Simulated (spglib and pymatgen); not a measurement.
The cell below is in an arbitrary setting: basis, origin, orientation and order of atoms are not standard.

```
YWBrO4
1.0
   -6.48625    -7.32813     0.00000
   -2.87153   -10.22911    10.12921
    3.06509     4.42715    10.12921
Br O W Y
4 16 4 4
Direct
  0.08978   0.50953   0.04734
  0.76498   0.29853   0.79614
  0.44618   0.56993   0.02294
  0.77098   0.78093   0.27414
  0.38648   0.20293   0.81904
  0.94698   0.90843   0.36904
  0.68278   0.91893   0.45074
  0.39408   0.11353   0.50474
  0.01228   0.42733   0.81714
  0.58898   0.17103   0.70124
  0.14188   0.96593   0.56554
  0.32868   0.04153   0.73254
  0.52368   0.65213   0.25314
  0.11238   0.71883   0.15764
  0.42358   0.36063   0.91264
  0.76618   0.45563   0.93554
  0.14948   0.87653   0.25124
  0.76978   0.62383   0.13474
  0.20728   0.03793   0.33774
  0.85318   0.16053   0.61954
  0.27628   0.12613   0.31524
  0.44568   0.21963   0.98134
  0.09028   0.85983   0.08894
  0.25968   0.95333   0.75504
  0.10028   0.31983   0.48744
  0.28888   0.58953   0.71614
  0.43568   0.75963   0.58284
  0.24708   0.48993   0.35414
```

**Question.** What is the symmetry of this crystal? Give space group, standard cell and sites.

**Answer.** Triclinic, point group -1, Pearson symbol aP28; the primitive cell holds 28 atoms. Sites, in one of the equivalent choices of origin:

Space group P-1 (No. 2); a = 7.0359 Å, b = 7.3487 Å, c = 11.0780 Å, α = 103.77°, β = 107.99°, γ = 94.29°

```
atom  site  symmetry       x       y       z
----  ----  --------  ------  ------  ------
Y       2i         1  0.3399  0.8897  0.2692
Y       2i         1  0.6200  0.3399  0.2324
W       2i         1  0.2718  0.1854  0.8665
W       2i         1  0.2315  0.4114  0.3739
Br      2i         1  0.2640  0.0052  0.5198
Br      2i         1  0.8096  0.2794  0.0180
O       2i         1  0.3435  0.2697  0.0434
O       2i         1  0.0008  0.1216  0.7948
O       2i         1  0.6367  0.6349  0.1992
O       2i         1  0.5978  0.0137  0.1837
O       2i         1  0.0377  0.6501  0.6696
O       2i         1  0.2781  0.5990  0.3016
O       2i         1  0.3346  0.4978  0.5529
O       2i         1  0.3451  0.2138  0.2974
```

Coordinates from mp-1192505 of the Materials Project (computed, not measured). By spglib and pymatgen, symprec 0.01 Å.
